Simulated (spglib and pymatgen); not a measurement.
```xyz
20
Lattice="5.1383 -4.0790 0.0000 5.1383 4.0790 0.0000 -3.8967 0.0000 5.0881" Properties=species:S:1:pos:R:3 pbc="T T T"
Sr     7.8269    -0.3165     0.4116
Sr    -1.4470    -0.3165     4.6765
B      1.4703    -2.6571     3.7871
B      4.9096    -2.6571     1.3010
B      3.1900    -1.2988     2.5441
B      5.6042    -0.6021     2.5074
B      0.7757    -0.6021     2.5807
H      2.0225     1.4048     3.6619
H      4.3574     1.4048     1.4262
O      2.0502    -0.4128     2.1161
O      4.3298    -0.4128     2.9720
O      6.6315     0.2708     2.7898
O     -0.2515     0.2708     2.2983
O      3.5719    -2.0550     1.3489
O      2.8080    -2.0550     3.7392
O      5.1383    -3.2722     0.0000
O      5.9458    -1.6528     1.6709
O      0.4341    -1.6528     3.4172
O      2.3593     1.5378     4.5706
O      4.0206     1.5378     0.5175
```

Q: Determine the space group and list the independent atoms.

A: Monoclinic, point group 2, Pearson symbol mS40; the primitive cell holds 20 atoms. Sites, in one of the equivalent choices of origin:

Space group C2 (No. 5); a = 10.2766 Å, b = 8.1581 Å, c = 6.4088 Å, α = γ = 90.00°, β = 127.45°

| atom | site | symmetry | x | y | z |
|---|---|---|---|---|---|
| Sr | 4c | 1 | 0.2923 | 0.4612 | 0.0809 |
| B | 4c | 1 | 0.0747 | 0.1743 | 0.2557 |
| B | 2b | 2 | 0.5000 | 0.8408 | 0.5000 |
| B | 4c | 1 | 0.2322 | 0.4262 | 0.4928 |
| H | 4c | 1 | 0.0303 | 0.6722 | 0.2803 |
| O | 4c | 1 | 0.1428 | 0.4494 | 0.5841 |
| O | 4c | 1 | 0.1468 | 0.0332 | 0.4517 |
| O | 4c | 1 | 0.0519 | 0.2481 | 0.7349 |
| O | 2a | 2 | 0.0000 | 0.0989 | 0.0000 |
| O | 4c | 1 | 0.2031 | 0.2974 | 0.3284 |
| O | 4c | 1 | 0.4298 | 0.1885 | 0.1017 |

Coordinates from mp-699248 of the Materials Project (computed, not measured). Analysis: spglib and pymatgen, 0.01 Å.
